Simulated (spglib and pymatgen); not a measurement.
**Rb₂ZrF₆ in P-3m1**

```cif
data_F6Rb2Zr
_chemical_formula_sum 'Rb2 Zr1 F6'
_space_group_name_H-M_alt 'P-3m1'
_space_group_IT_number 164
_space_group_name_Hall '-P 3 2"'
_cell_length_a 6.11047
_cell_length_b 6.11047
_cell_length_c 4.76286
_cell_angle_alpha 90.000
_cell_angle_beta 90.000
_cell_angle_gamma 120.000
loop_
_atom_site_label
_atom_site_type_symbol
_atom_site_symmetry_multiplicity
_atom_site_Wyckoff_symbol
_atom_site_fract_x
_atom_site_fract_y
_atom_site_fract_z
_atom_site_occupancy
Rb1 Rb 2 d 0.66667 0.33333 0.30356 1
Zr1 Zr 1 a 0.00000 0.00000 0.00000 1
F1 F 6 i 0.15968 0.31936 0.23146 1
```

### Question
Decompose the zone-centre vibrations into irreducible representations and say which are IR or Raman active.

### Answer
Point group -3m, 9 atoms in the primitive cell, 27 modes. Γ = 3A1g + A2g + 4Eg + A1u + 4A2u + 5Eu. Acoustic: A2u + Eu. IR active: 3A2u + 4Eu. Raman active: 3A1g + 4Eg. Silent: A2g + A1u. (Labels as in phonopy's character tables, standard setting.)

Structure: Materials Project mp-13946, relaxed with DFT. Analysis: spglib and pymatgen, 0.01 Å.
